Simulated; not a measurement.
Spin states of hexamethyldisiloxane, started from a rough parent molecule geometry. Each multiplicity (1, 3) was relaxed separately from this start (or a copy with other small noise):

```xyz
27

C     -2.1393     1.3557    -1.7888
Si    -1.4752     0.1350    -0.5209
C     -2.3683     0.3053     1.1475
C     -1.6595    -1.6662    -1.1795
O      0.1077     0.4645    -0.3044
Si     1.5630     0.0777     0.3758
C      2.7367     1.4306    -0.2759
C      2.0775    -1.6611    -0.1902
C      1.3559     0.1927     2.2429
H     -3.2168     1.2190    -2.0226
H     -1.5922     1.2392    -2.7502
H     -2.0173     2.3724    -1.4992
H     -3.4140     0.1356     1.0719
H     -1.9941    -0.4109     1.8713
H     -2.2355     1.2962     1.5554
H     -2.7057    -1.9866    -1.3662
H     -1.2813    -2.3983    -0.4418
H     -1.0878    -1.8081    -2.0420
H      2.4058     2.4324     0.0184
H      3.7461     1.2375     0.1645
H      2.8770     1.3781    -1.3755
H      3.0266    -1.9313     0.3027
H      2.1106    -1.7015    -1.1872
H      1.3552    -2.4037     0.2236
H      2.2835     0.0595     2.7828
H      0.9382     1.1635     2.5868
H      0.6034    -0.5275     2.6009
```

Charge 0. Energies are electronic, without zero-point terms. Runs at multiplicity 5 are not shown (unconverged, doubtful or too high), so this orders the listed states alone. The multiplicity alone is fixed; the spatial state is the one that the search reached.

Results with PBE0/def2-SVP (unrestricted):

```json
[
 {"state": "singlet", "ΔE (kcal/mol)": "0.0", "<S²>": "0.00", "point group": "C1", "bonding": "same bonds", "Hessian": "very flat minimum (lowest mode 8i cm⁻¹; its symmetry is not resolved)"},
 {"state": "triplet", "ΔE (kcal/mol)": "92.6", "<S²>": "2.01", "point group": "C1", "bonding": "complex of C5H15OSi2 + CH3 (closest contact H···H 3.0 Å)", "Hessian": "very flat minimum (lowest mode 4 cm⁻¹; its symmetry is not resolved)"}
]
```

- singlet: Bond lengths (Å): C1–Si2 1.874, C1–H10 1.102, C1–H11 1.101, C1–H12 1.101, Si2–C3 1.879, Si2–C4 1.879, Si2–O5 1.664, C3–H13 1.102 (the first ones only); angles (°): Si2–C1–H10 111.3, Si2–C1–H11 110.9, Si2–C1–H12 110.8, H10–C1–H11 108.0, H10–C1–H12 108.0, H11–C1–H12 107.7, C1–Si2–C3 110.4, C1–Si2–C4 110.4 (the first ones only).
- triplet: Bonds (Å): C1–Si2 1.873, C1–H10 1.102, C1–H11 1.101, C1–H12 1.101, Si2–C3 1.876, Si2–C4 1.878, Si2–O5 1.673, C3–H13 1.102 (the first ones only); angles (°): Si2–C1–H10 111.2, Si2–C1–H11 110.9, Si2–C1–H12 110.8, H10–C1–H11 108.0, H10–C1–H12 108.0, H11–C1–H12 107.8, C1–Si2–C3 110.9, C1–Si2–C4 110.7 (the first ones only); closest contact between the pieces: H22···H26 3.04.

triplet: Which piece holds the spin is not read from the run.
triplet: Distances between the pieces and their soft modes are only loosely converged.
